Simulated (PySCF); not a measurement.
**Worked example: oscillator strength and radiative lifetime**

CH4Cl2FNSi, SMILES C([Si](N)(Cl)Cl)F.

The structure is a stationary point at B3LYP-D3(BJ)/def2-SVP. The structure was generated by enumeration, and PubChem lists no compound with its InChIKey, so it may never have been made. Other conformers were not sampled.

TDA-B3LYP/def2-SVPD run with PySCF puts the first singlet state with f over 0.02 at 6.73 eV (vertical), with the transition dipole (-0.110, 0.395, -0.171) in atomic units.

**Question.** Find the oscillator strength, the wavelength and the radiative lifetime that this transition would have in vacuum if emission retraced absorption.

**Answer.** 
|μ|² = 0.1974 au, so |μ| = 1.13 D. ΔE = 6.73/27.211 = 0.2473 hartree. f = (2/3) ΔE |μ|² = 0.033 (the program prints 0.032).
λ = 1239.84/6.73 = 184 nm; ν = 54281 cm⁻¹.
Einstein's coefficient A = 0.6670 ν² f s⁻¹ (ν in cm⁻¹) = 6.4e7 s⁻¹, so τ = 1/A = 16 ns. This state is S1. The figure is the radiative limit of this one transition; relaxation, internal conversion, crossing to triplets and a medium change what is measured.
